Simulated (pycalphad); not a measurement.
## Effect of Li content in Al-Li-Cu

All values are pycalphad results on the COST 507 light-alloy database (1999) (1 atm), not direct measurements. The database dates from 1999; later assessments differ in places, in temperatures and in the compounds included. Phase fractions are per mole of atoms.

| alloy | liquidus (K) | first solid | solidus (K) | phases at 450 K |
|---|---|---|---|---|
| Al-0.65Li-2.78Cu (at.%) | 917 | fcc | 817 | fcc 0.91, ALCULI_TB 0.08, ALCU_THETA 0.01 |
| Al-1.3Li-2.78Cu (at.%) | 917 | fcc | 813 | fcc 0.91, ALCULI_TB 0.07, ALCULI_T1 0.02 |
| Al-2.6Li-2.78Cu (at.%) | 917 | fcc | 806 | fcc 0.89, ALCULI_T1 0.09, ALCULI_TB 0.02 |
| Al-3.9Li-2.78Cu (at.%) | 916 | fcc | 806 | fcc 0.88, ALCULI_T1 0.10, ALCULI_T2 0.02 |
| Al-5.2Li-2.78Cu (at.%) | (withheld) | fcc | 806 | (withheld) |

Task: What belongs in the gaps?

Result: 
- Al-5.2Li-2.78Cu (at.%), liquidus (K): 915
- Al-5.2Li-2.78Cu (at.%), phases at 450 K: fcc 0.84, ALCULI_T2 0.08, ALCULI_T1 0.07

Database names, with the compositions (at.%) that they take in these runs: ALCU_THETA: Al 67 Cu 32; ALCULI_TB: Al 60 Cu 32 Li 8; ALCULI_T1: Al 50 Li 25 Cu 25; ALCULI_T2: Al 57 Li 32 Cu 11.
